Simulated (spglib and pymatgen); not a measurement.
# Nd₄PClO₈: one structure

Data:

```yaml
crystal:
  lattice:
    - [13.10444, 0.00000, 0.00000]
    - [0.00000, 5.87024, 0.00000]
    - [0.00000, 0.00000, 5.84236]
  atoms:
    - { symbol: Nd, position: [0.33760, 0.98320, 0.56110] }
    - { symbol: Nd, position: [0.16240, 0.01680, 0.06110] }
    - { symbol: Nd, position: [0.66240, 0.98320, 0.56110] }
    - { symbol: Nd, position: [0.83760, 0.01680, 0.06110] }
    - { symbol: Nd, position: [0.16800, 0.48730, 0.53170] }
    - { symbol: Nd, position: [0.33200, 0.51270, 0.03170] }
    - { symbol: Nd, position: [0.83200, 0.48730, 0.53170] }
    - { symbol: Nd, position: [0.66800, 0.51270, 0.03170] }
    - { symbol: P, position: [0.50000, 0.45740, 0.50430] }
    - { symbol: P, position: [0.00000, 0.54260, 0.00430] }
    - { symbol: Cl, position: [0.00000, 0.05270, 0.49380] }
    - { symbol: Cl, position: [0.50000, 0.94730, 0.99380] }
    - { symbol: O, position: [0.24990, 0.24270, 0.79350] }
    - { symbol: O, position: [0.25010, 0.75730, 0.29350] }
    - { symbol: O, position: [0.75010, 0.24270, 0.79350] }
    - { symbol: O, position: [0.74990, 0.75730, 0.29350] }
    - { symbol: O, position: [0.23160, 0.75710, 0.79910] }
    - { symbol: O, position: [0.26840, 0.24290, 0.29910] }
    - { symbol: O, position: [0.76840, 0.75710, 0.79910] }
    - { symbol: O, position: [0.73160, 0.24290, 0.29910] }
    - { symbol: O, position: [0.50000, 0.19440, 0.54420] }
    - { symbol: O, position: [0.00000, 0.80560, 0.04420] }
    - { symbol: O, position: [0.59550, 0.56680, 0.61520] }
    - { symbol: O, position: [0.90450, 0.43320, 0.11520] }
    - { symbol: O, position: [0.40450, 0.56680, 0.61520] }
    - { symbol: O, position: [0.09550, 0.43320, 0.11520] }
    - { symbol: O, position: [0.50000, 0.49780, 0.23990] }
    - { symbol: O, position: [0.00000, 0.50220, 0.73990] }
```

Problem. What is the symmetry of this crystal? Give space group, standard cell and sites.

Solution. Orthorhombic, point group mm2, Pearson symbol oP28; the primitive cell holds 28 atoms. Sites, in one of the equivalent choices of origin:

Space group Pmn2₁ (No. 31); a = 13.1044 Å, b = 5.8702 Å, c = 5.8424 Å, α = 90.00°, β = 90.00°, γ = 90.00°

```json
[
 {"atom": "Nd", "site": "4b", "symmetry": "1", "x": "0.1624", "y": "0.0168", "z": "0.0611"},
 {"atom": "Nd", "site": "4b", "symmetry": "1", "x": "0.3320", "y": "0.5127", "z": "0.0317"},
 {"atom": "P", "site": "2a", "symmetry": "m..", "x": "0.0000", "y": "0.5426", "z": "0.0043"},
 {"atom": "Cl", "site": "2a", "symmetry": "m..", "x": "0.0000", "y": "0.0527", "z": "0.4938"},
 {"atom": "O", "site": "4b", "symmetry": "1", "x": "0.2499", "y": "0.2427", "z": "0.7935"},
 {"atom": "O", "site": "4b", "symmetry": "1", "x": "0.2684", "y": "0.2429", "z": "0.2991"},
 {"atom": "O", "site": "2a", "symmetry": "m..", "x": "0.0000", "y": "0.8056", "z": "0.0442"},
 {"atom": "O", "site": "4b", "symmetry": "1", "x": "0.0955", "y": "0.4332", "z": "0.1152"},
 {"atom": "O", "site": "2a", "symmetry": "m..", "x": "0.5000", "y": "0.4978", "z": "0.2399"}
]
```

The structure is the DFT-relaxed one (GGA, GGA+U or r2SCAN) of Materials Project entry mp-1194344. Analysis: spglib and pymatgen, 0.01 Å.
